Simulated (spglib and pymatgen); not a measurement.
The cell below is in an arbitrary setting: basis, origin, orientation and order of atoms are not standard.

```xyz
28
Lattice="2.6540 0.0000 6.1998 5.2946 0.0000 0.0000 0.0000 12.4596 0.0000" Properties=species:S:1:pos:R:3 pbc="T T T"
Eu     3.8444     9.8266     0.7945
Eu     2.6444     3.5968     0.2032
Eu     2.5241     2.2422     3.8944
Eu     6.6188     8.4720     3.3031
F      6.2483     1.6867     5.4428
F      2.8945     7.9164     1.7547
F      6.8688     4.1524     4.8546
F      2.2740    10.3822     2.3429
Mo     5.2931     4.6919     2.8602
Mo     3.9728     7.3769     5.9601
Mo     3.8497    10.9217     4.3372
Mo     5.1700     1.1472     1.2374
O      3.4653     2.0300     6.1719
O      5.6775     8.2598     1.0256
O      2.4439     9.9370     4.9298
O      4.3572     3.8090     4.1255
O      4.2450     4.8682     1.4972
O      6.2181     0.9708     2.6003
O      4.8978    11.0980     5.7002
O      3.7642     2.1318     1.8299
O      1.7359     5.7586     0.2601
O      4.7529    11.9883     0.7376
O      1.4043     3.7072     2.2676
O      3.4326     0.0805     3.8375
O      5.7102     6.3103     3.3600
O      2.9247     7.2006     4.5971
O      5.3786     8.3616     5.3675
O      4.7856    10.0388     3.0720
```

Task: Reduce this cell to its standard setting and name the space group.

Result: Monoclinic, point group 2/m, Pearson symbol mP28; the primitive cell holds 28 atoms. Sites, in one of the equivalent choices of origin:

Space group P2₁/c (No. 14); a = 5.295 Å, b = 12.460 Å, c = 6.739 Å, α = 90.00°, β = 113.07°, γ = 90.00°

```csv
atom,site,symmetry,x,y,z
Eu,4e,1,0.3629,0.0544,0.2023
Mo,4e,1,0.0769,0.3578,0.1309
O,4e,1,0.2947,0.4368,0.0353
O,4e,1,0.1959,0.2279,0.2115
O,4e,1,0.2307,0.6564,0.0890
O,4e,1,0.0019,0.4286,0.3350
F,4e,1,0.5349,0.4011,0.4526
```

The structure is the DFT-relaxed one (GGA, GGA+U or r2SCAN) of Materials Project entry mp-582540. Analysis: spglib and pymatgen, 0.01 Å.
